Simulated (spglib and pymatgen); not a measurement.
## YbNi4B structure problem

A powder of YbNi₄B is hexagonal.

Simulated powder pattern, Cu Kα, λ = 1.54184 Å (kinematic, ideal powder, no thermal factors, no anomalous dispersion; the 18 strongest lines at most, above 1 %, up to 2θ = 90°):

| 2θ (°) | I/Imax (%) |
|---|---|
| 20.72 | 18 |
| 33.47 | 94 |
| 36.30 | 34 |
| 38.68 | 9.5 |
| 39.43 | 11 |
| 42.17 | 74 |
| 44.28 | 7.6 |
| 45.19 | 100 |
| 53.45 | 12 |
| 57.94 | 6.8 |
| 63.51 | 30 |
| 66.34 | 16 |
| 70.33 | 15 |
| 71.54 | 24 |
| 77.08 | 20 |
| 83.74 | 7.4 |
| 86.69 | 13 |
| 89.24 | 7.6 |

Problem. Assign Miller indices and find the cell.

Solution. Centring P, a = b = 4.9493 Å, c = 6.8566 Å, α = β = 90.00°, γ = 120.00°. Lines: 20.72° (1 0 -1 0), 33.47° (1 0 -1 2), 36.30° (1 1 -2 0), 38.68° (1 1 -2 1), 39.43° (0003), 42.17° (2 0 -2 0), 44.28° (2 0 -2 1), 45.19° (1 1 -2 2), 53.45° (0004), 57.94° (1 0 -1 4), 63.51° (2 1 -3 2), 66.34° (1 1 -2 4), 70.33° (2 0 -2 4), 71.54° (3 0 -3 2), 77.08° (2 2 -4 0), 83.74° (2 0 -2 5), 86.69° (3 1 -4 2), 89.24° (3 0 -3 4). The structure behind the pattern has space group P6/mmm (No. 191); the lines alone need not fix it.

Coordinates from mp-1101945 of the Materials Project (computed, not measured). By spglib and pymatgen, symprec 0.01 Å.
